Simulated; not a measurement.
# Functionals side by side, with their cost (level): CdBr2 (P1, 6 atoms in the cell)

```
CdBr2
1.0
    4.01952     0.00000     0.00000
   -2.00976     3.48101     0.00000
    0.00000     0.00000    12.93568
Cd Br
2 4
Direct
  0.68691   0.34516   0.87885
  0.33631   0.67852   0.37350
  0.01551   0.02560   0.75742
  0.00047   0.98256   0.25390
  0.31077   0.62494   0.99235
  0.65004   0.34322   0.49395
```

Program: an electronic-structure code, default PAW files made with PBE; each row names its functional.

Base settings: basis.ecutwfc = 420 eV; kpoints.mp_grid.grid = 4 4 1; kpoints.mp_grid.shift = 0.5 0.5 0.5; hamiltonian.xc = hse06; hamiltonian.pseudopotentials = {kind: paw} (the program's default PAW files); scf.occupations.method = fixed.

Differences are taken from HSE06, a reference of convenience: it is no measurement, and no ranking of the functionals follows.

Core times come from one kind of shared machine and are given to one figure; runs under 30 s give none.

The starting cell comes from a database of computed structures (which also holds hypothetical and non-ambient phases and stackings), without a prior relaxation at this level. Its atoms were displaced at random from the sites of space group no. 186. The program's pressure includes its estimate of the finite-basis (Pulay) stress. The shifted mesh does not hold Γ, so a gap read on it misses any band edge there.

```tsv
level	gap on the mesh less reference (eV)	pressure less reference (GPa)	largest difference in the force on any atom (eV/Å)	core time / reference (rough)
PBEsol	-1.317	-1.41	0.124	–
PBE0	0.718	-0.06	0.008	1
HSE06	0.000	0.00	0.000	1
```

PBEsol ran in under 30 s, against roughly 100 s for HSE06.

Keys are those of the program.
